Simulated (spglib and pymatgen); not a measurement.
A powder of Cs is tetragonal.

Simulated powder pattern, Cu Kα, λ = 1.54184 Å (kinematic, ideal powder, no thermal factors, no anomalous dispersion; the 18 strongest lines at most, above 1 %, up to 2θ = 90°):

```tsv
2θ (°)	I/Imax (%)
17.97	100
18.49	47
22.27	60
26.37	79
29.10	31
35.14	19
37.22	16
37.56	31
39.74	26
39.99	26
42.00	22
46.25	17
52.12	12
52.32	12
54.11	11
54.28	10
57.89	17
64.65	12
```

Question: Index the lines and give the lattice centring and cell parameters.

Answer: Centring I, a = b = 5.108 Å, c = 19.192 Å, α = β = γ = 90.00°. Lines: 17.97° (101), 18.49° (004), 22.27° (103), 26.37° (112), 29.10° (105), 35.14° (200), 37.22° (107), 37.56° (116), 39.74° (211), 39.99° (204), 42.00° (213), 46.25° (215), 52.12° (217), 52.32° (208), 54.11° (1 1 10), 54.28° (224), 57.89° (312), 64.65° (316). The structure behind the pattern has space group I4₁/amd, origin choice 1 (No. 141); the lines alone need not fix it.

Structure: Materials Project mp-3, relaxed with DFT. By spglib and pymatgen, symprec 0.01 Å.
